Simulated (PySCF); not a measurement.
Gas-phase reaction: Al(CH3)2NH2 + C2H2 (acetylene) = Al(CH3)3 + HCN

Computed with PySCF and rigid-rotor harmonic-oscillator thermochemistry at 1 bar. † marks an energy on the PBE0/def2-TZVP geometry and frequencies; other levels use their own. MP2 freezes the core. 6-31G* has spherical d functions here. All species are closed-shell singlets. B3LYP is the form with VWN-RPA correlation. Methyl groups turn as free rotors in Al(CH3)2NH2, Al(CH3)3. Al(CH3)2NH2: computed as isolated molecules; such fragments, hydroxides, amides, oligomers or adducts are transient or little studied in the gas. MP2 isn't extrapolated to the basis-set limit; its ΔH°(298 K) is -52.0 kJ in def2-SVP and -29.7 kJ in def2-TZVPP. The harmonic model lacks anharmonicity and excited electronic states, which grow with temperature; levels with a mode under 35 cm⁻¹ are left out.

ΔH° and ΔS° at 298 K: B3LYP/6-31G* -60 kJ, 3 J/K; M06-2X/def2-TZVP† -23 kJ, 5 J/K; MP2/def2-SVP† -52 kJ, 5 J/K; MP2/def2-TZVPP† -30 kJ, 5 J/K; PBE0/def2-QZVP† -27 kJ, 5 J/K.

With the heat capacities included, give log10 K (1 bar) at 800, 1000, 1400, 1600, 1800 K from B3LYP/6-31G*, M06-2X/def2-TZVP†, MP2/def2-SVP†, MP2/def2-TZVPP†, PBE0/def2-QZVP†.


| T (K) | B3LYP/6-31G* | M06-2X/def2-TZVP† | MP2/def2-SVP† | MP2/def2-TZVPP† | PBE0/def2-QZVP† |
|---|---|---|---|---|---|
| 800 | 3.8 | 1.6 | 3.5 | 2.0 | 1.9 |
| 1000 | 3.0 | 1.2 | 2.7 | 1.6 | 1.4 |
| 1400 | 2.0 | 0.8 | 1.9 | 1.0 | 0.9 |
| 1600 | 1.7 | 0.6 | 1.6 | 0.9 | 0.8 |
| 1800 | 1.4 | 0.5 | 1.4 | 0.7 | 0.6 |
